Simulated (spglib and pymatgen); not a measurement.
# Ti₅CuSb₃: one structure

```
CELL_PARAMETERS angstrom
      8.15348     0.00000     0.00000
     -4.07674     7.06112     0.00000
      0.00000     0.00000     5.47803
ATOMIC_POSITIONS crystal
  Ti 0.33333 0.66667 0.00000
  Ti 0.66667 0.33333 0.00000
  Ti 0.66667 0.33333 0.50000
  Ti 0.33333 0.66667 0.50000
  Ti 0.73332 0.00000 0.75000
  Ti 0.26668 0.00000 0.25000
  Ti 0.73332 0.73332 0.25000
  Ti 0.26668 0.26668 0.75000
  Ti 0.00000 0.73332 0.75000
  Ti 0.00000 0.26668 0.25000
  Cu 0.00000 0.00000 0.50000
  Cu 0.00000 0.00000 0.00000
  Sb 0.38336 0.00000 0.75000
  Sb 0.61664 0.00000 0.25000
  Sb 0.38336 0.38336 0.25000
  Sb 0.61664 0.61664 0.75000
  Sb 0.00000 0.38336 0.75000
  Sb 0.00000 0.61664 0.25000
```

**Question.** Convert this structure to an XYZ file.

**Answer.** 
```xyz
18
Lattice="8.1535 0.0000 0.0000 -4.0767 7.0611 0.0000 0.0000 0.0000 5.4780" Properties=species:S:1:pos:R:3 pbc="T T T"
Ti     0.0000     4.7074     0.0000
Ti     4.0767     2.3537     0.0000
Ti     4.0767     2.3537     2.7390
Ti     0.0000     4.7074     2.7390
Ti     5.9791     0.0000     4.1085
Ti     2.1744     0.0000     1.3695
Ti     2.9896     5.1781     1.3695
Ti     1.0872     1.8831     4.1085
Ti    -2.9896     5.1781     4.1085
Ti    -1.0872     1.8831     1.3695
Cu     0.0000     0.0000     2.7390
Cu     0.0000     0.0000     0.0000
Sb     3.1257     0.0000     4.1085
Sb     5.0278     0.0000     1.3695
Sb     1.5629     2.7070     1.3695
Sb     2.5139     4.3542     4.1085
Sb    -1.5629     2.7070     4.1085
Sb    -2.5139     4.3542     1.3695
```

Structure: Materials Project mp-1188172, relaxed with DFT. Analysis: spglib and pymatgen, 0.01 Å.
